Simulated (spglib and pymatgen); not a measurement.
## K$_{2}$Ta$_{4}$O$_{11}$ structure problem

This cell was written in a non-standard basis with a shifted origin.

```cif
data_K4O22Ta8
_chemical_formula_sum 'K4 O22 Ta8'
_space_group_name_H-M_alt 'P 1'
_space_group_IT_number 1
_cell_length_a 12.85825
_cell_length_b 37.00303
_cell_length_c 24.93477
_cell_angle_alpha 171.622
_cell_angle_beta 14.163
_cell_angle_gamma 163.588
loop_
_space_group_symop_operation_xyz
  'x, y, z'
loop_
_atom_site_label
_atom_site_type_symbol
_atom_site_fract_x
_atom_site_fract_y
_atom_site_fract_z
_atom_site_occupancy
K1 K 0.67493 0.22253 0.51555 1
K2 K 0.67493 0.72253 0.51555 1
K3 K 0.67493 0.87453 0.51555 1
K4 K 0.67493 0.37453 0.51555 1
O1 O 0.36550 0.31357 0.02043 1
O2 O 0.17005 0.61812 0.82498 1
O3 O 0.18458 0.79853 0.76072 1
O4 O 0.42975 0.05336 0.27037 1
O5 O 0.47948 0.78837 0.02043 1
O6 O 0.17981 0.11812 0.32010 1
O7 O 0.87038 0.30869 0.01067 1
O8 O 0.47948 0.80869 0.20612 1
O9 O 0.67493 0.64214 0.51555 1
O10 O 0.67493 0.45492 0.51555 1
O11 O 0.98436 0.81357 0.71100 1
O12 O 0.17981 0.47894 0.20612 1
O13 O 0.17005 0.97894 0.71100 1
O14 O 0.42975 0.54371 0.00590 1
O15 O 0.98436 0.78349 0.01067 1
O16 O 0.92010 0.55336 0.02520 1
O17 O 0.67493 0.14214 0.51555 1
O18 O 0.67493 0.95492 0.51555 1
O19 O 0.16528 0.29853 0.27037 1
O20 O 0.92010 0.04371 0.76072 1
O21 O 0.87038 0.28837 0.82498 1
O22 O 0.36550 0.28349 0.32010 1
Ta1 Ta 0.04015 0.93331 0.78510 1
Ta2 Ta 0.30970 0.16376 0.24600 1
Ta3 Ta 0.67493 0.04853 0.51555 1
Ta4 Ta 0.30970 0.43331 0.15032 1
Ta5 Ta 0.67493 0.54853 0.51555 1
Ta6 Ta 0.40538 0.79853 0.15032 1
Ta7 Ta 0.04015 0.66376 0.88077 1
Ta8 Ta 0.94448 0.29853 0.88077 1
```

Q: What is the symmetry of this crystal? Give space group, standard cell and sites.

A: Trigonal, point group -3m, Pearson symbol hR34; the primitive cell holds 34 atoms. Sites, in one of the equivalent choices of origin:

Space group R-3c, hexagonal axes (No. 167); a = b = 6.293 Å, c = 37.003 Å, α = β = 90.00°, γ = 120.00°

```csv
atom,site,symmetry,x,y,z
K,12c,3.,0.0000,0.0000,0.1740
Ta,6b,-3.,0.0000,0.0000,0.0000
Ta,18e,.2,0.3652,0.3652,0.2500
O,36f,1,0.0380,0.2714,0.0316
O,12c,3.,0.0000,0.0000,0.0936
O,18e,.2,0.2452,0.2452,0.7500
```

Structure: Materials Project mp-1195471, relaxed with DFT. By spglib and pymatgen, symprec 0.01 Å.
